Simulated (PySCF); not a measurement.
Gas-phase reaction: 2 O + Si2H6 + 2 SiHF ⇌ 2 SiH2F + 2 H2SiO

Energies from PySCF, thermal terms from the rigid-rotor harmonic-oscillator model, ideal gas at 1 bar. † marks an energy on the PBE0/def2-TZVP geometry and frequencies; other levels use their own. CCSD(T) freezes the core. Open shells (unrestricted): O (multiplicity 3, electronic degeneracy 9), SiH2F (multiplicity 2); the rest are closed-shell singlets. Spin-orbit splitting is ignored; it lowers the true energy and changes the entropy of O. SiHF, SiH2F, H2SiO: computed as isolated molecules; such fragments, hydroxides, amides, oligomers or adducts are transient or little studied in the gas. CCSD(T) isn't extrapolated to the basis-set limit; its ΔH°(298 K) is -674.7 kJ in def2-SVP and -777.0 kJ in def2-TZVPP. The harmonic model lacks anharmonicity and excited electronic states, which grow with temperature; levels with a mode under 35 cm⁻¹ are left out. Internal rotation in Si2H6 is treated as a harmonic vibration of one conformer, which makes the entropy rough. Warning, large T1 diagnostic: H2SiO (CCSD(T)/def2-SVP†, CCSD(T)/def2-TZVPP†).

ΔH° and ΔS° at 298 K: CCSD(T)/def2-SVP† -675 kJ, -106 J/K; CCSD(T)/def2-TZVPP† -777 kJ, -106 J/K; PBE0/def2-TZVP -801 kJ, -106 J/K; ωB97M-V/def2-TZVP† -790 kJ, -106 J/K.

Problem. With the heat capacities included, give log10 K (1 bar) at 600, 800, 1200, 1400, 1600 K from CCSD(T)/def2-SVP†, CCSD(T)/def2-TZVPP†, PBE0/def2-TZVP, ωB97M-V/def2-TZVP†.

Solution. 
```tsv
T (K)	CCSD(T)/def2-SVP†	CCSD(T)/def2-TZVPP†	PBE0/def2-TZVP	ωB97M-V/def2-TZVP†
600	53.0	61.9	64.0	63.0
800	38.1	44.8	46.4	45.6
1200	23.2	27.6	28.7	28.2
1400	18.9	22.7	23.6	23.2
1600	15.6	19.0	19.8	19.4
```
